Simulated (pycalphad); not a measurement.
# Phase fractions of W-20.69Al (wt.%)

Computed with pycalphad from the COST 507 light-alloy database (1999), at 1 atm. The database dates from 1999; later assessments differ in places, in temperatures and in the compounds included. Phase fractions are per mole of atoms. Diffusion is slow at the low end, where real alloys seldom reach equilibrium.

```
T (°C)  liquid    bcc   AL2W   AL4W
------  ------  -----  -----  -----
2477     1.000      -      -      -
2377     0.975  0.025      -      -
2277     0.946  0.054      -      -
2177     0.921  0.079      -      -
2077     0.899  0.101      -      -
1977     0.879  0.121      -      -
1877     0.860  0.140      -      -
1777     0.843  0.157      -      -
1677     0.826  0.174      -      -
1577         -  0.048  0.952      -
1477         -  0.049  0.951      -
1377         -  0.051  0.949      -
1277         -  0.248      -  0.752
1177         -  0.242      -  0.758
1077         -  0.236      -  0.764
977          -  0.232      -  0.768
877          -  0.227      -  0.773
777          -  0.223      -  0.777
677          -  0.220      -  0.780
577          -  0.216      -  0.784
477          -  0.213      -  0.787
377          -  0.210      -  0.790
277          -  0.207      -  0.793
```

Database names, with the compositions (at.%) that they take in these runs: AL2W: Al 67 W 33; AL4W: Al 80 W 20.
